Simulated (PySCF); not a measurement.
AlF, charge +1, doublet, at a GFN2-xTB geometry (such geometries of metal compounds can be far from the true shape) (a state made from the parent by changing its charge; the spin is typed, not shown lowest); PySCF with M062X/cc-pVDZ, IEF-PCM(dichloromethane).

Here is a job for PySCF.
```python
from pyscf import gto, scf, dft, solvent

mol = gto.M(
    atom='''
Al   -0.000000   -0.000000   -0.660228
F     0.000000    0.000000    0.953663
''',
    basis='cc-pvdz',
    charge=1,
    spin=1,
    verbose=4,
)

mf = dft.UKS(mol)
mf.xc = 'm062x'
mf = mf.PCM()
mf.with_solvent.method = 'IEF-PCM'
mf.with_solvent.eps = 8.93
mf.kernel()
mf.analyze()
```

Output, abridged:

```
PySCF version 2.14.0

[INPUT] verbose = 4
[INPUT] num. atoms = 2
[INPUT] num. electrons = 21
[INPUT] charge = 1
[INPUT] spin (= nelec alpha-beta = 2S) = 1
[INPUT] symmetry False subgroup None
[INPUT] Mole.unit = angstrom
[INPUT] Symbol           X                Y                Z      unit          X                Y                Z       unit  Magmom
[...]
nuclear repulsion = 38.3630205990615
number of shells = 10
number of NR pGTOs = 67
number of NR cGTOs = 32
basis = cc-pvdz
ecp = {}

******** <class 'pyscf.solvent._attach_solvent.PCMUKS'> ********
method = PCMUKS
initial guess = minao
damping factor = 0
level_shift factor = 0
DIIS = <class 'pyscf.scf.diis.CDIIS'>
diis_start_cycle = 1
diis_space = 8
diis_damp = 0
SCF conv_tol = 1e-09
SCF conv_tol_grad = None
SCF max_cycles = 50
direct_scf = True
direct_scf_tol = 1e-13
number electrons alpha = 11  beta = 10
XC library pyscf.dft.libxc version 7.1.2
    S. Lehtola, C. Steigemann, M. J. T. Oliveira, and M. A. L. Marques,  SoftwareX 7, 1–5 (2018)
XC functionals = m062x
    Y. Zhao and D. G. Truhlar,  Theor. Chem. Acc. 120, 215 (2008)
    Y. Zhao and D. G. Truhlar,  Theor. Chem. Acc. 120, 215 (2008)
radial grids:
    Treutler-Ahlrichs [JCP 102, 346 (1995); DOI:10.1063/1.469408] (M4) radial grids

becke partition: Becke, JCP 88, 2547 (1988); DOI:10.1063/1.454033
pruning grids: <function nwchem_prune>
grids dens level: 3
symmetrized grids: False
atomic radii adjust function: <function treutler_atomic_radii_adjust>
small_rho_cutoff = 0
******** <class 'pyscf.solvent.pcm.PCM'> (In testing) ********

WARN: PCM is an experimental feature. It is still in testing.
Features and APIs may be changed in the future.

lebedev_order = 29 (302 grids per sphere)
eps = 8.93
frozen = False
Set gradient conv threshold to 3.16228e-05
tot grids = 33448
PCM E_diel = -0.000411799814739293
Solvent Energy = -0.000411799814739293
init E= -342.210258372212

PCM E_diel = -0.136434005539086
Solvent Energy = -0.136434005539086
cycle= 1 E= -341.971890486902  delta_E= 0.238  |g|= 0.376  |ddm|= 0.808
PCM E_diel = -0.107088604647684
Solvent Energy = -0.107088604647684
cycle= 2 E= -341.91121826548  delta_E= 0.0607  |g|= 0.592  |ddm|= 0.71
PCM E_diel = -0.121210544522463
Solvent Energy = -0.121210544522463
cycle= 3 E= -342.038902474421  delta_E= -0.128  |g|= 0.0242  |ddm|= 0.33
PCM E_diel = -0.120889296923548
Solvent Energy = -0.120889296923548
cycle= 4 E= -342.039507725709  delta_E= -0.000605  |g|= 0.00581  |ddm|= 0.0664
[...]
converged SCF energy = -342.039538891167  <S^2> = 0.75045143  2S+1 = 2.0004514
[...]
**** SCF Summaries ****
Total Energy =                        -342.039538891167410
Nuclear Repulsion Energy =              38.363020599061528
One-electron Energy =                 -546.245432007632871
Two-electron Energy =                  165.963598229103155
Two-electron Coulomb Energy =          194.809530175998930
DFT Exchange-Correlation Energy =      -28.845931946895767
**** MO energy ****
                             alpha | beta                alpha | beta
[...]
To work with the spin densities directly, `use mulliken_meta_spin()` only printing them here.

 ** Mulliken spin pop alpha/beta on meta-lowdin orthogonal AOs **
 ** Mulliken Spin Density (per AO)  **
spin_pop of  0 Al 1s        0.00002
spin_pop of  0 Al 2s        0.00045
spin_pop of  0 Al 3s        0.74283
spin_pop of  0 Al 4s        0.00617
spin_pop of  0 Al 2px      -0.00001
spin_pop of  0 Al 2py      -0.00001
spin_pop of  0 Al 2pz       0.00003
spin_pop of  0 Al 3px      -0.00122
spin_pop of  0 Al 3py      -0.00122
spin_pop of  0 Al 3pz       0.13904
spin_pop of  0 Al 4px       0.00024
spin_pop of  0 Al 4py       0.00024
spin_pop of  0 Al 4pz       0.00934
spin_pop of  0 Al 3dxy     -0.00000
spin_pop of  0 Al 3dyz     -0.00040
spin_pop of  0 Al 3dz^2     0.00059
spin_pop of  0 Al 3dxz     -0.00040
spin_pop of  0 Al 3dx2-y2    0.00000
spin_pop of  1 F 1s       -0.00000
spin_pop of  1 F 2s        0.00476
spin_pop of  1 F 3s        0.00053
spin_pop of  1 F 2px       0.00143
spin_pop of  1 F 2py       0.00143
spin_pop of  1 F 2pz       0.09601
spin_pop of  1 F 3px      -0.00006
spin_pop of  1 F 3py      -0.00006
spin_pop of  1 F 3pz       0.00015
spin_pop of  1 F 3dxy     -0.00000
spin_pop of  1 F 3dyz      0.00001
spin_pop of  1 F 3dz^2     0.00008
spin_pop of  1 F 3dxz      0.00001
spin_pop of  1 F 3dx2-y2   -0.00000
 ** Mulliken Spin Density (per atom)  **
spin density of  0 Al =      0.89570
spin density of  1 F =      0.10430
 ** Mulliken pop alpha/beta on meta-lowdin orthogonal AOs **
 ** Mulliken pop       alpha | beta **
[...]
In total            11.00000 | 10.00000
 ** Mulliken atomic charges   ( Nelec_alpha | Nelec_beta ) **
charge of  0Al =      1.42257  (     6.23657      5.34086 )
charge of  1F =     -0.42257  (     4.76343      4.65914 )

WARN: System has nonzero charge 1; the dipole moment is origin-dependent.
Location of origin: [0. 0. 0.]

Dipole moment(X, Y, Z, Debye): -0.00000,  0.00000, -6.11150
```
